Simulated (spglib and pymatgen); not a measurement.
## Ba$_{2}$PtAu: one structure

Ba$_{2}$PtAu: orthorhombic, a = 4.7779 Å, b = 4.4571 Å, c = 12.0342 Å, α = 90.00°, β = 90.00°, γ = 90.00°.

Problem. Give the spacings of the planes (2 -1 1) and (-1 2 -1) and the angle between them.

Solution. d(2 -1 1) = 2.074 Å, d(-1 2 -1) = 1.992 Å, angle between normals 143.7°; both lie in the zone [-1 1 3].

Problem. Give the spacings of the planes (323) and (130) and the angle between them.

Solution. d(323) = 1.233 Å, d(130) = 1.419 Å, angle between normals 40.7°; both lie in the zone [-9 3 7].

Problem. Give the spacings of the planes (131) and (1 -1 0) and the angle between them.

Solution. d(131) = 1.409 Å, d(1 -1 0) = 3.259 Å, angle between normals 119.5°; both lie in the zone [1 1 -4].

Structure: Materials Project mp-1228329, relaxed with DFT. Worked out with spglib and pymatgen to 0.01 Å.
